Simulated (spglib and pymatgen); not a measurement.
Simulated powder pattern, Cu Kα1, λ = 1.54056 Å (kinematic, ideal powder, no thermal factors, no anomalous dispersion; the 14 strongest lines at most, above 1 %, up to 2θ = 90°):

```json
[
 {"2θ (°)": "26.11", "I/Imax (%)": "10"},
 {"2θ (°)": "31.13", "I/Imax (%)": "55"},
 {"2θ (°)": "32.04", "I/Imax (%)": "81"},
 {"2θ (°)": "32.09", "I/Imax (%)": "100"},
 {"2θ (°)": "41.02", "I/Imax (%)": "15"},
 {"2θ (°)": "45.98", "I/Imax (%)": "27"},
 {"2θ (°)": "49.23", "I/Imax (%)": "11"},
 {"2θ (°)": "49.32", "I/Imax (%)": "15"},
 {"2θ (°)": "53.72", "I/Imax (%)": "10"},
 {"2θ (°)": "57.14", "I/Imax (%)": "17"},
 {"2θ (°)": "59.95", "I/Imax (%)": "11"},
 {"2θ (°)": "63.26", "I/Imax (%)": "11"},
 {"2θ (°)": "63.93", "I/Imax (%)": "22"},
 {"2θ (°)": "75.77", "I/Imax (%)": "6.6"}
]
```

### Question
To which candidate does the pattern belong?
A. La5Sb3Br, P6₃/mcm (No. 193), a = b = 9.6699 Å, c = 6.8194 Å, α = β = 90.00°, γ = 120.00°
B. La4Al5Br2, Cmmm (No. 65), a = 16.2558 Å, b = 17.3096 Å, c = 4.3586 Å, α = β = γ = 90.00°
C. La(Sb3Os)4, Im-3 (No. 204), a = b = c = 9.3662 Å, α = β = γ = 90.00°
D. La5Sn3Br, P6₃/mcm (No. 193), a = b = 9.6999 Å, c = 7.0443 Å, α = β = 90.00°, γ = 120.00°

### Answer
A, La5Sb3Br, P6₃/mcm (No. 193), a = b = 9.6699 Å, c = 6.8194 Å, α = β = 90.00°, γ = 120.00°

Other candidates: La(Sb3Os)4, DFT-relaxed, Materials Project mp-1106066; La4Al5Br2, DFT-relaxed, Materials Project mp-569398; La5Sn3Br, DFT-relaxed, Materials Project mp-569350.

Coordinates from mp-29684 of the Materials Project (computed, not measured). Analysis: spglib and pymatgen, 0.01 Å.
